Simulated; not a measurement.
Potential energy curve for NB, triplet.

Methods: CASSCF(8,8)/cc-pVDZ.

The active space was taken from AVAS on the full valence shells. The lowest solution found at each distance is kept, so the active orbitals can change their character along the curve. Natural occupation numbers of the active orbitals:

```json
[
 {"R / Å": "1.11", "occupations": "1.99 1.98 1.96 1.00 0.99 0.04 0.02 0.01"},
 {"R / Å": "1.22", "occupations": "1.99 1.97 1.95 1.00 0.99 0.06 0.03 0.02"},
 {"R / Å": "1.28", "occupations": "1.99 1.97 1.94 1.01 0.99 0.06 0.03 0.02"},
 {"R / Å": "1.35", "occupations": "1.99 1.96 1.93 1.01 0.98 0.07 0.04 0.02"},
 {"R / Å": "1.42", "occupations": "1.99 1.95 1.92 1.01 0.98 0.09 0.04 0.03"},
 {"R / Å": "1.48", "occupations": "1.99 1.94 1.91 1.01 0.98 0.10 0.04 0.03"},
 {"R / Å": "1.53", "occupations": "1.99 1.94 1.90 1.02 0.98 0.10 0.05 0.03"},
 {"R / Å": "1.56", "occupations": "1.99 1.93 1.90 1.02 0.97 0.11 0.05 0.04"},
 {"R / Å": "1.61", "occupations": "1.99 1.92 1.89 1.02 0.97 0.12 0.05 0.04"},
 {"R / Å": "1.66", "occupations": "1.99 1.92 1.88 1.02 0.97 0.13 0.05 0.04"}
]
```

The scan ran from 1.11 to 5.22 Å; beyond the distances shown full CI changes its symmetry label.
